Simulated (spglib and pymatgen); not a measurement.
**Ba$_{2}$PrNbO$_{6}$ structure problem**

Space group R-3, hexagonal axes (No. 148); a = 6.188 Å, b = 6.188 Å, c = 14.956 Å, α = 90.00°, β = 90.00°, γ = 120.00°

| atom | site | symmetry | x | y | z |
|---|---|---|---|---|---|
| Ba | 6c | 3. | 0.0000 | 0.0000 | 0.2508 |
| Pr | 3a | -3. | 0.0000 | 0.0000 | 0.0000 |
| Nb | 3b | -3. | 0.0000 | 0.0000 | 0.5000 |
| O | 18f | 1 | 0.1237 | 0.3627 | 0.0887 |

**Question.** Compute the powder pattern for neutron radiation (λ = 1.5401 Å).

**Answer.** Simulated powder pattern, neutron, λ = 1.5401 Å (kinematic, ideal powder, no thermal factors, coherent scattering alone; the 30 strongest lines at most, above 1 %, up to 2θ = 90°):

| 2θ (°) | I/Imax (%) | hkl |
|---|---|---|
| 17.56 | 10 | (1 0 -1 1) |
| 20.37 | 22 | (0 1 -1 2) |
| 28.82 | 7.4 | (1 1 -2 0) |
| 29.09 | 12 | (1 0 -1 4) |
| 34.07 | 28 | (1 1 -2 3)+(2 -1 -1 3) |
| 35.55 | 38 | (2 0 -2 2) |
| 35.99 | 19 | (0006) |
| 41.41 | 100 | (0 2 -2 4) |
| 45.12 | 15 | (3 -1 -2 1)+(2 1 -3 1) |
| 46.75 | 13 | (1 1 -2 6)+(2 -1 -1 6) |
| 51.07 | 13 | (3 0 -3 0) |
| 51.24 | 14 | (2 1 -3 4)+(3 -1 -2 4) |
| 54.66 | 17 | (1 2 -3 5)+(3 -2 -1 5) |
| 59.71 | 32 | (2 2 -4 0) |
| 60.30 | 53 | (2 0 -2 8) |
| 62.75 | 26 | (4 -3 -1 1)+(1 3 -4 1) |
| 63.18 | 8.5 | (3 -1 -2 7)+(2 1 -3 7) |
| 63.47 | 11 | (2 -1 -1 9)+(1 1 -2 9) |
| 63.77 | 9.2 | (3 1 -4 2)+(4 -1 -3 2) |
| 68.19 | 11 | (3 -2 -1 8)+(1 2 -3 8) |
| 70.70 | 18 | (4 -1 -3 5)+(3 1 -4 5) |
| 71.73 | 7.2 | (2 2 -4 6)+(4 -2 -2 6) |
| 72.27 | 10 | (0 2 -2 10) |
| 75.26 | 19 | (4 0 -4 4) |
| 76.32 | 15 | (0 0 0 12) |
| 78.27 | 19 | (4 -3 -1 7)+(1 3 -4 7) |
| 82.37 | 14 | (4 1 -5 0)+(1 4 -5 0) |
| 82.50 | 25 | (5 -2 -3 4)+(3 2 -5 4) |
| 85.12 | 23 | (5 -1 -4 3)+(1 4 -5 3) |
| 86.02 | 7.8 | (1 2 -3 11)+(3 -2 -1 11) |

Structure: Materials Project mp-552176, relaxed with DFT. Analysis: spglib and pymatgen, 0.01 Å.
